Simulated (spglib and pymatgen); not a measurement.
```cif
data_La2Pb3Tl3
_chemical_formula_sum 'La2 Tl3 Pb3'
_space_group_name_H-M_alt 'Pmmm'
_space_group_IT_number 47
_space_group_name_Hall '-P 2 2'
_cell_length_a 4.85173
_cell_length_b 4.87330
_cell_length_c 9.97168
_cell_angle_alpha 90.000
_cell_angle_beta 90.000
_cell_angle_gamma 90.000
loop_
_space_group_symop_operation_xyz
  'x, y, z'
  '-x, -y, -z'
  '-x, -y, z'
  'x, y, -z'
  'x, -y, -z'
  '-x, y, z'
  '-x, y, -z'
  'x, -y, z'
loop_
_atom_site_label
_atom_site_type_symbol
_atom_site_symmetry_multiplicity
_atom_site_Wyckoff_symbol
_atom_site_fract_x
_atom_site_fract_y
_atom_site_fract_z
_atom_site_occupancy
La1 La 2 q 0.00000 0.00000 0.24589 1
Tl1 Tl 1 g 0.00000 0.50000 0.50000 1
Tl2 Tl 1 b 0.50000 0.00000 0.00000 1
Tl3 Tl 1 d 0.50000 0.00000 0.50000 1
Pb1 Pb 2 t 0.50000 0.50000 0.24916 1
Pb2 Pb 1 e 0.00000 0.50000 0.00000 1
```

Question: Which lines does a powder of this crystal give with Cu Kα1 radiation (λ = 1.54056 Å)?

Answer: Simulated powder pattern, Cu Kα1, λ = 1.54056 Å (kinematic, ideal powder, no thermal factors, no anomalous dispersion; the 30 strongest lines at most, above 1 %, up to 2θ = 90°):

```json
[
 {"2θ (°)": "31.58", "d (Å)": "2.831", "I/Imax (%)": "100", "hkl": "(112)"},
 {"2θ (°)": "36.00", "d (Å)": "2.493", "I/Imax (%)": "18", "hkl": "(004)"},
 {"2θ (°)": "36.86", "d (Å)": "2.437", "I/Imax (%)": "17", "hkl": "(020)"},
 {"2θ (°)": "37.03", "d (Å)": "2.426", "I/Imax (%)": "16", "hkl": "(200)"},
 {"2θ (°)": "52.47", "d (Å)": "1.743", "I/Imax (%)": "12", "hkl": "(024)"},
 {"2θ (°)": "52.60", "d (Å)": "1.739", "I/Imax (%)": "12", "hkl": "(204)"},
 {"2θ (°)": "53.24", "d (Å)": "1.719", "I/Imax (%)": "12", "hkl": "(220)"},
 {"2θ (°)": "61.97", "d (Å)": "1.496", "I/Imax (%)": "15", "hkl": "(116)"},
 {"2θ (°)": "63.12", "d (Å)": "1.472", "I/Imax (%)": "14", "hkl": "(132)"},
 {"2θ (°)": "63.35", "d (Å)": "1.467", "I/Imax (%)": "14", "hkl": "(312)"},
 {"2θ (°)": "65.95", "d (Å)": "1.415", "I/Imax (%)": "13", "hkl": "(224)"},
 {"2θ (°)": "76.34", "d (Å)": "1.246", "I/Imax (%)": "2.1", "hkl": "(008)"},
 {"2θ (°)": "78.43", "d (Å)": "1.218", "I/Imax (%)": "2.0", "hkl": "(040)"},
 {"2θ (°)": "78.85", "d (Å)": "1.213", "I/Imax (%)": "1.9", "hkl": "(400)"},
 {"2θ (°)": "85.97", "d (Å)": "1.130", "I/Imax (%)": "6.4", "hkl": "(136)"},
 {"2θ (°)": "86.18", "d (Å)": "1.128", "I/Imax (%)": "6.3", "hkl": "(316)"},
 {"2θ (°)": "87.20", "d (Å)": "1.117", "I/Imax (%)": "6.2", "hkl": "(332)"},
 {"2θ (°)": "87.92", "d (Å)": "1.110", "I/Imax (%)": "3.0", "hkl": "(028)"},
 {"2θ (°)": "88.02", "d (Å)": "1.109", "I/Imax (%)": "3.0", "hkl": "(208)"},
 {"2θ (°)": "89.45", "d (Å)": "1.095", "I/Imax (%)": "3.0", "hkl": "(044)"},
 {"2θ (°)": "89.86", "d (Å)": "1.091", "I/Imax (%)": "2.9", "hkl": "(404)"}
]
```

The structure is the DFT-relaxed one (GGA, GGA+U or r2SCAN) of Materials Project entry mp-1223251. By spglib and pymatgen, symprec 0.01 Å.
